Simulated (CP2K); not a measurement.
Worked example: self-consistent single point of CsAu (P1, 2 atoms in the cell) in CP2K.

Method of the run: CP2K 2026.2 with PBEsol, GPW, DZVP-MOLOPT-SR-GTH basis, GTH-PBE potentials (GTH_POTENTIALS).

The change in words: atoms moved at random. Reference geometry:
```xyz
2
Lattice="4.1831 0.0000 0.0000 0.0000 4.1831 0.0000 0.0000 0.0000 4.1831" Properties=species:S:1:pos:R:3 pbc="T T T"
Cs     0.0000     0.0000     0.0000
Au     2.0915     2.0915     2.0915
```

Reference input (self-consistent single point, DFT PBEsol, GPW, DZVP-MOLOPT-SR-GTH basis, GTH-PBE potentials (GTH_POTENTIALS)): CUTOFF = 500 Ry; REL_CUTOFF = 40 Ry; SMEAR/METHOD = FERMI_DIRAC; ELECTRONIC_TEMPERATURE = 580.23 K; KPOINTS/SCHEME = MONKHORST-PACK 6 6 6; GAMMA_CENTERED = T; XC_FUNCTIONAL = PBE:PBESOL; Cs/BASIS_SET = DZVP-MOLOPT-SR-GTH; Cs/POTENTIAL = GTH-PBE-q9; Au/BASIS_SET = DZVP-MOLOPT-SR-GTH; Au/POTENTIAL = GTH-PBE-q11; METHOD = GPW. This run's input differs from it in these lines:

```diff
@@ -73,4 +73,4 @@
     &COORD
-      Cs       0.00000000     0.00000000     0.00000000
-      Au       2.09153000     2.09153000     2.09153000
+      Cs      -0.03244381    -0.00121727     0.03171596
+      Au       2.12397381     2.09274727     2.05981404
     &END COORD
```

The program printed (abridged):

```
 SCF WAVEFUNCTION OPTIMIZATION

  Step     Update method      Time    Convergence         Total energy    Change
     1 NoMix/Diag. 0.20E+00      -     0.63294032       -53.3862532912 -5.34E+01
     2 Broy./Diag. 0.20E+00      -     0.02885197       -54.2379296727 -8.52E-01
     3 Broy./Diag. 0.20E+00      -     0.06188770       -53.7588608611  4.79E-01
     4 Broy./Diag. 0.20E+00      -     0.03788749       -53.3177414689  4.41E-01
     5 Broy./Diag. 0.20E+00      -     0.01837549       -53.2471882326  7.06E-02
     6 Broy./Diag. 0.20E+00      -     0.00227442       -53.2951000079 -4.79E-02
   [... 5 lines left out ...]
    12 Broy./Diag. 0.20E+00      -     0.00000871       -53.3051987185  4.91E-05
    13 Broy./Diag. 0.20E+00      -     0.00000438       -53.3051864115  1.23E-05
    14 Broy./Diag. 0.20E+00      -     0.00000187       -53.3051851552  1.26E-06
    15 Broy./Diag. 0.20E+00      -     0.00000081       -53.3051833904  1.76E-06
  *** SCF run converged in    15 steps ***

  Overlap energy of the core charge distribution:               0.00000000000000
  Self energy of the core charge distribution:               -100.16755741801268
  Core Hamiltonian energy:                                     26.59297530301761
  Hartree energy:                                              28.59800015031885
  Exchange-correlation energy:                                 -8.32860101580958
  Electronic entropic energy:                                  -0.00000040991912
  Fermi energy:                                                 0.17964602832221

  Total energy:                                               -53.30518339040306
  Total energy (extrapolated to T->0):                        -53.30518318544350

   [... lines left out ...]

 STRESS| Analytical stress tensor [bar]
 STRESS|                        x                   y                   z
 STRESS|      x        4.39851278276E+03   1.63737015595E+01  -4.25926494892E+02
 STRESS|      y        1.63737015595E+01   4.56787329191E+03  -1.63070495893E+01
 STRESS|      z       -4.25926494892E+02  -1.63070495893E+01   4.40580681117E+03
 STRESS| 1/3 Trace                                             4.45739762861E+03
```

The run converged in 15 iterations. Against the reference run the free energy rises by 2.4 meV/atom, the pressure moves little (0.41 to 0.45 GPa), the largest force goes from 0.000 to 0.107 eV/Å and the gap on the mesh goes from 0.681 to 0.704 eV.

The starting cell comes from a database of computed structures (which also holds hypothetical and non-ambient phases and stackings), without a prior relaxation at this level. Its lattice was rescaled by a random factor within 2.5 % of one. For this run, on top of that: atoms moved at random. Spin-orbit coupling is off. Values carry the incompleteness of an atom-centred basis. The potentials were made for another functional than the one used.
